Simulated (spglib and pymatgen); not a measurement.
P$_{3}$RuO$_{9}$: one structure

An unreduced description of a crystal follows.

```
CELL_PARAMETERS angstrom
     -0.43633    -1.58540    10.21013
      4.61016    -1.58540    10.21013
     -0.72057     5.40450    10.21013
ATOMIC_POSITIONS crystal
  O  0.42978 0.76772 0.56330
  O  0.57278 0.67862 0.76610
  O  0.81588 0.04862 0.36470
  O  0.50478 0.20122 0.97570
  O  0.40488 0.07112 0.67520
  O  0.69868 0.91782 0.37500
  O  0.17438 0.96662 0.01630
  O  0.24938 0.40012 0.42870
  O  0.87598 0.49952 0.19730
  O  0.86328 0.11922 0.62730
  O  0.98048 0.25002 0.61700
  O  0.10638 0.48922 0.22590
  O  0.27428 0.09672 0.31680
  O  0.36898 0.24352 0.83010
  O  0.77568 0.37932 0.14020
  O  0.80318 0.66832 0.79470
  O  0.90348 0.78852 0.85180
  O  0.31018 0.92432 0.16190
  P  0.02728 0.08682 0.16610
  P  0.51468 0.82452 0.80900
  P  0.53578 0.11132 0.45370
  P  0.14338 0.05652 0.53830
  P  0.16448 0.34332 0.18300
  P  0.65188 0.08102 0.82590
  Ru 0.83958 0.58392 0.99600
  Ru 0.83958 0.58392 0.49600
```

### Question
Determine the space group and list the independent atoms.

### Answer
Triclinic, point group -1, Pearson symbol aP26; the primitive cell holds 26 atoms. Sites, in one of the equivalent choices of origin:

Space group P-1 (No. 2); a = 5.046 Å, b = 6.996 Å, c = 10.342 Å, α = 98.71°, β = 92.42°, γ = 92.33°

```json
[
 {"atom": "P", "site": "2i", "symmetry": "1", "x": "0.4726", "y": "0.0423", "z": "0.8187"},
 {"atom": "P", "site": "2i", "symmetry": "1", "x": "0.2406", "y": "0.3130", "z": "0.2287"},
 {"atom": "P", "site": "2i", "symmetry": "1", "x": "0.4971", "y": "0.3299", "z": "0.6393"},
 {"atom": "Ru", "site": "1a", "symmetry": "-1", "x": "0.0000", "y": "0.0000", "z": "0.0000"},
 {"atom": "Ru", "site": "1g", "symmetry": "-1", "x": "0.0000", "y": "0.5000", "z": "0.5000"},
 {"atom": "O", "site": "2i", "symmetry": "1", "x": "0.4872", "y": "0.1792", "z": "0.2317"},
 {"atom": "O", "site": "2i", "symmetry": "1", "x": "0.0947", "y": "0.2701", "z": "0.0980"},
 {"atom": "O", "site": "2i", "symmetry": "1", "x": "0.3339", "y": "0.8790", "z": "0.0720"},
 {"atom": "O", "site": "2i", "symmetry": "1", "x": "0.2046", "y": "0.3558", "z": "0.6243"},
 {"atom": "O", "site": "2i", "symmetry": "1", "x": "0.3404", "y": "0.6659", "z": "0.4769"},
 {"atom": "O", "site": "2i", "symmetry": "1", "x": "0.1838", "y": "0.0673", "z": "0.8413"},
 {"atom": "O", "site": "2i", "symmetry": "1", "x": "0.3827", "y": "0.5203", "z": "0.2378"},
 {"atom": "O", "site": "2i", "symmetry": "1", "x": "0.5353", "y": "0.1313", "z": "0.6903"},
 {"atom": "O", "site": "2i", "symmetry": "1", "x": "0.0844", "y": "0.2987", "z": "0.3467"}
]
```

Coordinates from mp-558870 of the Materials Project (computed, not measured). By spglib and pymatgen, symprec 0.01 Å.
